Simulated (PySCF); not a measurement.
C4H11O2Si, SMILES C[Si](OC)([CH2])OC, multiplicity 2. The structure is a stationary point at B3LYP-D3(BJ)/def2-SVP. The isomer is the one that the SMILES or the coordinates give; other isomers of the formula were not compared. The values are those of a single conformer.

### Question
Give the equilibrium geometry at B3LYP-D3(BJ)/def2-SVP (PySCF confirms it by a frequency run) as Cartesian coordinates in Å. (An estimate is asked for; the answer gives what the named calculation found.)

### Answer
One answer among several that fit: 
```xyz
18

C     -0.6163    -0.6780    -1.7445
Si    -0.1777    -0.3465     0.0280
C     -0.1123    -1.9150     1.0317
O      1.2598     0.5054     0.0671
C      2.4756     0.1094    -0.5132
O     -1.2914     0.6404     0.7674
C     -1.5667     1.9691     0.3873
H     -1.1988    -1.5499    -2.0651
H     -0.3611     0.0124    -2.5578
H      0.1200    -1.6855     2.0834
H      0.6581    -2.6034     0.6483
H     -1.0810    -2.4392     1.0016
H      2.9134    -0.7676     0.0009
H      3.1971     0.9387    -0.4361
H      2.3662    -0.1488    -1.5840
H     -2.0171     2.0235    -0.6217
H     -2.2840     2.4002     1.1036
H     -0.6535     2.5901     0.3906
```
Charge 0, spin multiplicity 2.
